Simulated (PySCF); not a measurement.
Input file for PySCF: R-M06-2X/def2-TZVPP on C4H10O (SMILES CCOCC), a point of a torsion scan.

```python
from pyscf import gto, dft

mol = gto.M(
    atom='''
    C     2.34914365   -0.13590874    0.12707479
    C     0.93609727    0.42533417    0.12100105
    O     0.09209580   -0.49105096    0.78449600
    C    -1.25995382   -0.10577294    0.86199080
    C    -2.02238647   -0.22184910   -0.45769149
    H     2.68249010   -0.28792881    1.14982871
    H     2.36596871   -1.09303440   -0.38632208
    H     3.02547241    0.55203899   -0.37278007
    H     0.90484249    1.39957606    0.63616564
    H     0.60474580    0.57915166   -0.91610938
    H    -1.33707882    0.92349707    1.24695079
    H    -1.69824325   -0.78602904    1.59752528
    H    -3.08123066   -0.05656673   -0.27866943
    H    -1.88499521   -1.21572417   -0.87613624
    H    -1.67689424    0.51355527   -1.18020332
    ''',
    basis='def2-tzvpp',
    charge=0, spin=0, verbose=4, max_memory=1800)
mf = dft.RKS(mol, xc='m062x').density_fit(auxbasis='def2-universal-jkfit')
mf.grids.level = 4
mf.conv_tol = 1e-9
mf.max_cycle = 150
mf.kernel()
mf.dip_moment()
```

### Question
Predict the final total energy.

### Answer
-233.6364 hartree.
